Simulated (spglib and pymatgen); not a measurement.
**Mo₃Pt₂N in P4₁32**

Space group P4₁32 (No. 213); a = 6.858 Å, b = 6.858 Å, c = 6.858 Å, α = 90.00°, β = 90.00°, γ = 90.00°

```
atom  site  symmetry       x       y       z
----  ----  --------  ------  ------  ------
Mo     12d       ..2  0.0496  0.1250  0.7996
Pt      8c       .3.  0.1930  0.1930  0.1930
N       4b       .32  0.8750  0.8750  0.8750
```

Describe the stacking of atomic layers parallel to (110) and the surface mesh of an ideal cut.

Surface mesh 6.858 Å × 9.699 Å, angle 90.0°, area 66.52 Å². The stacking repeats (up to a lateral shift) every 4.850 Å. Layers (atoms within 0.1 Å grouped), per mesh:

| layer | height (Å) | atoms | gap to next (Å) |
|---|---|---|---|
| 1 | 0.00 | Mo2 | 0.29 |
| 2 | 0.29 | Pt2 | 0.55 |
| 3 | 0.85 | Pt2 N | 0.37 |
| 4 | 1.21 | Mo2 | 0.37 |
| 5 | 1.58 | Mo | 0.48 |
| 6 | 2.06 | N2 Mo2 | 0.48 |
| 7 | 2.54 | Mo | 0.37 |
| 8 | 2.91 | Mo2 | 0.37 |
| 9 | 3.27 | N Pt2 | 0.55 |
| 10 | 3.82 | Pt2 | 0.29 |
| 11 | 4.12 | Mo2 | 0.73 |

The structure is the DFT-relaxed one (GGA, GGA+U or r2SCAN) of Materials Project entry mp-570666. Worked out with spglib and pymatgen to 0.01 Å.
